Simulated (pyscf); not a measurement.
Optimised with ωB97X-D3(BJ)/def2-SVP in PySCF.

Question: For H₃C–Al(NH₂)–NH₂ (SMILES [CH3][Al]([NH2])[NH2]) + H₃Si–SiH₃ (SMILES [SiH3][SiH3]) → H₂N–AlH–NH₂ (SMILES [NH2][AlH][NH2]) + H₃C–SiH₂–SiH₃ (SMILES C[SiH2][SiH3]), a four-centre exchange (singlet surface; Al–C, H–Si broken, Al–H, C–Si formed), PBE/def2-TZVP gives ΔE‡ = 1.24 eV and ΔE = +0.04 eV (zero: the separated reactants). In which direction and how far do B3LYP-D3(BJ)/def2-TZVP, M06-2X/def2-TZVP, ωB97M-D3(BJ)/def2-TZVP move these?

Answer: B3LYP-D3(BJ): ΔE‡ = 1.28 eV, ΔE = +0.03 eV; M06-2X: ΔE‡ = 1.21 eV, ΔE = +0.09 eV; ωB97M-D3(BJ): ΔE‡ = 1.22 eV, ΔE = +0.03 eV. PBE's barrier lies among them. Its reaction energy lies among theirs. Here PBE stays close to the other levels. On the reactant side the descent ends in a complex (not fully relaxed), 0.23 eV under the separated species and 1.24 eV under the saddle at ωB97X-D3(BJ)/def2-TZVP. At the saddle there is also a short Al–Si contact that neither side keeps. At ωB97X-D3(BJ)/def2-TZVP the barrier from the zero used here is 1.01 eV. This is the saddle that the search found; another between the same sides may lie lower.
